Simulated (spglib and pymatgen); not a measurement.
# Ba2LaCu3O7 structure problem

Data:

```yaml
crystal:
  lattice:
    - [3.91203, 0.00000, 0.00000]
    - [0.00000, 3.97858, 0.00000]
    - [0.00000, 0.00000, 11.90093]
  atoms:
    - { symbol: Ba, position: [0.00000, 0.00000, 0.17902] }
    - { symbol: Ba, position: [0.00000, 0.00000, 0.82098] }
    - { symbol: La, position: [0.00000, 0.00000, 0.50000] }
    - { symbol: Cu, position: [0.50000, 0.50000, 0.34431] }
    - { symbol: Cu, position: [0.50000, 0.50000, 0.65569] }
    - { symbol: Cu, position: [0.50000, 0.50000, 0.00000] }
    - { symbol: O, position: [0.50000, 0.50000, 0.84240] }
    - { symbol: O, position: [0.50000, 0.50000, 0.15760] }
    - { symbol: O, position: [0.50000, 0.00000, 0.00000] }
    - { symbol: O, position: [0.50000, 0.00000, 0.36632] }
    - { symbol: O, position: [0.50000, 0.00000, 0.63368] }
    - { symbol: O, position: [0.00000, 0.50000, 0.63094] }
    - { symbol: O, position: [0.00000, 0.50000, 0.36906] }
```

### Question
Determine the space group and list the independent atoms.

### Answer
Orthorhombic, point group mmm, Pearson symbol oP13; the primitive cell holds 13 atoms. Sites, in one of the equivalent choices of origin:

Space group Pmmm (No. 47); a = 3.912 Å, b = 3.979 Å, c = 11.901 Å, α = 90.00°, β = 90.00°, γ = 90.00°

```tsv
atom	site	symmetry	x	y	z
Ba	2q	mm2	0.0000	0.0000	0.1790
La	1c	mmm	0.0000	0.0000	0.5000
Cu	2t	mm2	0.5000	0.5000	0.3443
Cu	1f	mmm	0.5000	0.5000	0.0000
O	2t	mm2	0.5000	0.5000	0.1576
O	1b	mmm	0.5000	0.0000	0.0000
O	2s	mm2	0.5000	0.0000	0.3663
O	2r	mm2	0.0000	0.5000	0.3691
```

The structure is the DFT-relaxed one (GGA, GGA+U or r2SCAN) of Materials Project entry mp-622210. By spglib and pymatgen, symprec 0.01 Å.
